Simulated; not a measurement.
Input and output of a relaxation of the atoms for Nb₃Sn (Pmm2, 8 atoms in the cell).

Level of theory: PBE (plane waves, PAW).

The change in words: one atom moved by 0.15 angstrom; relax: default → atoms; relax.f_tol: default → 0.2 eV/Å. Reference geometry:
```
CELL_PARAMETERS angstrom
      5.30587     0.00000     0.00000
      0.00000     5.30587     0.00000
      0.00000     0.00000     5.30587
ATOMIC_POSITIONS crystal
  Nb 0.25000 0.00000 0.50000
  Nb 0.50000 0.25000 0.00000
  Nb 0.50000 0.75000 0.00000
  Nb 0.75000 0.00000 0.50000
  Nb 0.00000 0.50000 0.75000
  Nb 0.00000 0.50000 0.25000
  Sn 0.50000 0.50000 0.50000
  Sn 0.00000 0.00000 0.00000
```

Reference input (self-consistent single point, DFT, PBE, plane waves, default PAW files): basis.ecutwfc = 30.9 Ry; kpoints.mp_grid.grid = 6 6 6; hamiltonian.xc = pbe; hamiltonian.pseudopotentials = {kind: paw} (the program's default PAW files); scf.occupations.method = fermi_dirac; scf.occupations.width = 0.0073 Ry. This run's input differs from it in these lines:

```diff
@@ -7,3 +7,3 @@
   atoms:
-    - { symbol: Nb, position_ang: [1.326467, 0.000000, 2.652935] }
+    - { symbol: Nb, position_ang: [1.476470, 0.000000, 2.652935] }
     - { symbol: Nb, position_ang: [2.652935, 1.326467, 0.000000] }
@@ -28,2 +28,4 @@
     width: 0.0073 Ry
+relax:
+  f_tol: 0.2
 output:
```

Output, abridged:

```
   [... SCF lines of the steps left out ...]
relax step   1: F+E_penalty+E_count = -39363.61206437 eV  Δ(F+E_penalty+E_count) = +0.000e0 eV  max|allowed force component| = 1.342e0 eV/Å  Δτ_max = 0.0000 Å  (6 SCF iters, dr2 threshold 1.00e-4 eV, accepted)
relax step   2: F+E_penalty+E_count = -39363.62959863 eV  Δ(F+E_penalty+E_count) = -1.753e-2 eV  max|allowed force component| = 7.551e-1 eV/Å  Δτ_max = 0.1946 Å  (6 SCF iters, dr2 threshold 1.00e-4 eV, accepted)
relax step   3: F+E_penalty+E_count = -39363.70413170 eV  Δ(F+E_penalty+E_count) = -7.453e-2 eV  max|allowed force component| = 1.634e-2 eV/Å  Δτ_max = 0.0984 Å  (6 SCF iters, accepted)
the relaxation is at rest under the 4 symmetry operations that the run kept from its start: a minimum is not shown …
Free energy (F): -39363.704132 eV
Internal energy: -39363.376646 eV  (E = F + TS)
E sigma→0 (E₀):  -39363.540389 eV
Entropy (-TS):   -0.327485 eV (-40.936 meV/atom)
Fermi energy:    17.046763 eV
--- Forces (eV/Å), atoms counted from 1 ---
  atom   1  Nb     0.00308557     0.00000000     0.00000000
  atom   2  Nb    -0.00252019    -0.00373991     0.00000000
  atom   3  Nb    -0.00252019     0.00373991     0.00000000
  atom   4  Nb     0.01633714     0.00000000     0.00000000
  atom   5  Nb    -0.00763424     0.00000000     0.00980028
   [... lines left out ...]
    - { symbol: Nb, position: [0.00372665624521374, 0.49999999999999994, 0.7497952599673202] }
    - { symbol: Nb, position: [0.00372665624521374, 0.49999999999999994, 0.2502047400326799] }
    - { symbol: Sn, position: [0.5036511739687624, 0.49999999999999994, 0.49999999999999994] }
    - { symbol: Sn, position: [0.003521306914544116, 4.5102810375396984e-17, 4.5102810375396984e-17] }
```

The run converged.  The full log also holds: “iter 4 did not close the SCF: its close was put off for the readings that it lacked (scf_convergence_deferred on its scf_iter line)”. The full log also holds: “iter 5 did not close the SCF: its close was put off for the readings that it lacked (scf_convergence_deferred on its scf_iter line)”.

Summary of the result:
Free energy E − TS (on the zero of these files): -39363.7041 eV
Fermi level (on the code's own zero): 17.05 eV
Pressure: 1.26 GPa
Largest force (vector length): 0.016 eV/Å
Relaxation steps: 3

The starting cell has typed, rounded lattice constants, without a prior relaxation at this level. Its lattice was rescaled by up to half a per cent. For this run, on top of that: one atom moved by 0.15 angstrom. Spin polarisation is off. The relaxation keeps the symmetry of its start, so its end need not be a minimum. The program's pressure includes its estimate of the finite-basis (Pulay) stress.

Cost on one core of a shared machine: roughly 3 min.

Keys are those of the program.
